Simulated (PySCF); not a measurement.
Gas-phase reaction: H2SiNH + F ⇌ N + 2 H + SiHF

Energies from PySCF, thermal terms from the rigid-rotor harmonic-oscillator model, ideal gas at 1 bar. † marks an energy on the PBE0/def2-TZVP geometry and frequencies; other levels use their own. MP2 and CCSD(T) freeze the core. 6-31G* has spherical d functions here. Open shells (unrestricted): F (multiplicity 2, electronic degeneracy 6), N (multiplicity 4), H (multiplicity 2); the rest are closed-shell singlets. Spin-orbit splitting is ignored; it lowers the true energy and changes the entropy of F. B3LYP is the form with VWN-RPA correlation. H2SiNH, SiHF: computed as isolated molecules; such fragments, hydroxides, amides, oligomers or adducts are transient or little studied in the gas. MP2 isn't extrapolated to the basis-set limit; its ΔH°(298 K) is 445.4 kJ in def2-SVP and 479.8 kJ in def2-TZVPP. CCSD(T) isn't extrapolated to the basis-set limit; its ΔH°(298 K) is 455.8 kJ in def2-SVP and 486.3 kJ in def2-TZVPP. The harmonic model lacks anharmonicity and excited electronic states, which grow with temperature; levels with a mode under 35 cm⁻¹ are left out.

```csv
level,"ΔE electronic, kJ","ΔH°(298 K), kJ","ΔS°(298 K), J/K","ΔG°(2000 K), kJ"
B3LYP/def2-TZVP†,563,519,216,54
BLYP/def2-TZVP†,565,521,216,56
CCSD(T)/def2-TZVPP†,530,486,216,22
HF/6-31G*,268,220,217,-249
M06-2X/def2-TZVP†,539,495,216,30
MP2/def2-SVP†,489,445,216,-19
PBE/def2-SVP,565,522,215,59
PBE/def2-TZVP†,570,526,216,61
PBE0/def2-QZVP†,557,513,216,49
r2SCAN/def2-TZVP†,558,514,216,50
ωB97X-V/def2-TZVP†,557,513,216,48
```
ΔH° is lowest at HF/6-31G* and highest at PBE/def2-TZVP†. No reference value is set beside these.
